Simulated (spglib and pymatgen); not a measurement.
Space group P6₃/mmc (No. 194); a = b = 4.3943 Å, c = 7.3526 Å, α = β = 90.00°, γ = 120.00°

```csv
atom,site,symmetry,x,y,z
Gd,2a,-3m.,0.0000,0.0000,0.0000
Zn,2d,-6m2,0.6667,0.3333,0.2500
Ga,2c,-6m2,0.3333,0.6667,0.2500
```

### Question
List all atoms of the conventional cell.

### Answer
6 atoms, in fractional coordinates:

| atom | x | y | z |
|---|---|---|---|
| Gd | 0.0000 | 0.0000 | 0.0000 |
| Gd | 0.0000 | 0.0000 | 0.5000 |
| Zn | 0.3333 | 0.6667 | 0.7500 |
| Zn | 0.6667 | 0.3333 | 0.2500 |
| Ga | 0.3333 | 0.6667 | 0.2500 |
| Ga | 0.6667 | 0.3333 | 0.7500 |

Structure: Materials Project mp-1077244, relaxed with DFT. (spglib and pymatgen; tolerance 0.01 Å.)
